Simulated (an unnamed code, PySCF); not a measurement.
Gas-phase reaction (SMILES): CCC[C@H](C)O → [CH2][C@H](O)CCC + H atom; the C-H bond at the site shown breaks (other sites are not compared here).

Structures are relaxed separately at B3LYP-D3(BJ)/def2-TZVP in the unnamed code, one conformer each, not searched for the lowest. Correlated levels leave the core frozen unless marked. Open shells are spin-unrestricted. Spin-orbit coupling is left out. No relativistic terms. CBS(X,Y): correlation extrapolated as X^-3; Hartree-Fock from the larger set. The bracket is a focal-point correction in the basis named. Thermal terms are rigid-rotor harmonic-oscillator values from B3LYP-D3(BJ) frequencies (unnamed code or PySCF) at 298.15 K and 1 atm. 1 Eh = 627.5095 kcal/mol. Atoms have translation alone.

```csv
species,"E, RI-MP2/CBS(cc-pVTZ,cc-pVQZ)+[CCSD(T)-MP2]/cc-pVTZ (unnamed code) (Eh)","E, wB97M-V/def2-TZVPD (unnamed code) (Eh)",H - E (Eh)
CCC[C@H](C)O,-272.66632,-272.94466,0.17355
[CH2][C@H](O)CCC,-271.99064,-272.27642,0.15923
H atom,-0.49995,-0.49411,0.00236
```

Task: Work out ΔE and ΔH at 298.15 K at the first level, then ΔH at the second.

Result: 
1. ΔE = [(-271.99064) + (-0.49995)] - [(-272.66632)] = 0.17573 Eh = 110.3 kcal/mol at RI-MP2/CBS(cc-pVTZ,cc-pVQZ)+[CCSD(T)-MP2]/cc-pVTZ.
2. The terms H - E add up to -0.01196 Eh, so ΔH = (0.17573 + (-0.01196))×627.5095 = 102.8 kcal/mol.
3. At wB97M-V/def2-TZVPD the same steps give ΔE = 109.3 and ΔH = 101.8 kcal/mol, a shift of -1.0 from the first level.
4. These values are not checked against measurement here, since the tables used lack a sound gas-phase enthalpy of formation for at least one species.
